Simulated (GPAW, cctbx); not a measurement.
# (ZrN)2(NbC)2: what bonding does to one electron reflection, worked out

(ZrN)2(NbC)2, P4/nmm (no. 129, origin choice 1), a = 3.2001 Å, b = 3.2001 Å, c = 9.1552 Å, α = 90.00°, β = 90.00°, γ = 90.00°.

| atom | mult. | x | y | z |
| --- | --- | --- | --- | --- |
| Nb1 | 2 | 1/2 | 0 | 0.3845 |
| Zr1 | 2 | 1/2 | 0 | 0.8666 |
| N1 | 2 | 0 | 1/2 | 0.8768 |
| C1 | 2 | 0 | 1/2 | 0.3779 |

The cell is a (ZrN)2(NbC)2 superlattice along [001] of the rock-salt type, started at the mean lattice constant and relaxed freely, with no substrate.

A DFT run (GPAW, PBE, 550 eV, 8×8×3 k-points (along the axes of the calculation cell), Fermi–Dirac width 0.1 eV) gives the static X-ray structure factor of 003 as 16.449 e for the conventional cell; superposed free atoms give 16.152 e. **Problem.** Find the Fourier component V of the crystal potential and the two-beam extinction distance at 80 kV in both cases.

## 1. Geometry

The cell volume is Ω = 93.75 Å³ and d(003) = 3.0517 Å, so g = 1/d = 0.3277 Å⁻¹.

## 2. The nuclei

Electrons feel nuclei as well as electrons, so the nuclear charges are summed with the same phases.

Phase sums Σ exp(2πi h·x), turned so that the total is real and positive: Nb -1.141, Zr +1.620, N +1.364, C -1.335. Then F_Z = 41 × (-1.141) + 40 × (+1.620) + 7 × (+1.364) + 6 × (-1.335) = 19.56 e. The electron term has the same sign for this reflection.

## 3. Mott–Bethe

Poisson's equation, term by term, gives V = (e/4πε₀)(F_Z − F)/(πΩg²), with e/4πε₀ = 14.3996 V Å.

The prefactor is 14.3996 × 3.0517²/(π × 93.75) = 0.45530 V per electron. Free atoms: (19.56 − 16.152) × 0.45530 = 1.551 V. Crystal: (19.56 − 16.449) × 0.45530 = 1.416 V. F changes by +1.84 % and V by -8.7 %: the same 0.30 e is measured against F_Z − F = 3.4 e in place of F = 16.2 e.

## 4. Extinction distance

In the two-beam case ξ = 1/(λU) with U = 2γm₀eV/h², that is ξ = 150.41 V Å²/(γλV).

At 80 kV, λ = 0.04176 Å and γ = 1.1566. Free atoms: ξ = 2008 Å. Crystal: ξ = 2200 Å. The thickness fringes go as sin²(πt/ξ), so the two patterns slip by a quarter of a period when t|1/ξ₁ − 1/ξ₀| = 1/4, at t ≈ 576 nm. Thermal motion, absorption and many-beam coupling, left out here, change a real pattern.

## 5. Answer

V(003) is 1.42 V against 1.55 V, and ξ is 2200 against 2008 Å. Limits: static atoms, two beams.

Measured cost of the runs behind these results (ZrNbCN), on shared hosts:

| program | run | level | atoms | k-mesh | cutoff | hardware | wall time |
| --- | --- | --- | --- | --- | --- | --- | --- |
| GPAW | relaxation | PBE | 8 | 7×7×3 | 900 eV | 4 MPI ranks of Arm Neoverse V1 | 8.1 min |
| GPAW | SCF and density | PBE | 8 | 8×8×3 | 550 eV | 4 MPI ranks of Arm Neoverse V1 | 43 s |
| cctbx | structure factors | – | – | – | – | 1 thread of Arm Neoverse V1 | 0.44 s |

Each time is that of one step. Some steps read the files of earlier runs, which need not all be listed here.
